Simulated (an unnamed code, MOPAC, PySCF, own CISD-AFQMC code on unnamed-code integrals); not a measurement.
Constitutional and geometric isomers with formula H2OSi. Gas-phase values, no solvent. One relaxed conformer stands for each flexible species; it need not be the lowest. Strings in code marks are SMILES.

Quantity: electronic energy of isomers of H2OSi relative to `O=[SiH2]`, in eV. The restricted reference of `O[SiH]` is unstable towards unrestricted orbitals. AFQMC values (own CISD-AFQMC code on the unnamed code integrals) carry a statistical error of up to ±0.014 eV (one standard error) and the bias of the phaseless constraint. Semi-empirical values (MOPAC) are differences of heats of formation.

Level 1: composite: frozen-core CCSD(T) with HF/cc-pVQZ and the correlation energy extrapolated as X^-3 from cc-pVTZ and cc-pVQZ, plus phaseless AFQMC minus CCSD(T) in cc-pVTZ // PBE0-D3(BJ)/def2-TZVP (unnamed code)
Level 2: PBE/cc-pVTZ // PBE0-D3(BJ)/def2-TZVP (unnamed code)
Level 3: HF/6-31G* // PBE0-D3(BJ)/def2-TZVP (PySCF)
Level 4: PM6 // PBE0-D3(BJ)/def2-TZVP (MOPAC)

```tsv
species	level 2	level 3	level 4
`O[SiH]` (H–O–Si–H torsion 0°)	-0.075	-0.203	0.99
```

### Question
What does level 1 give for each?

### Answer

- `O[SiH]` (H–O–Si–H torsion 0°): -0.044
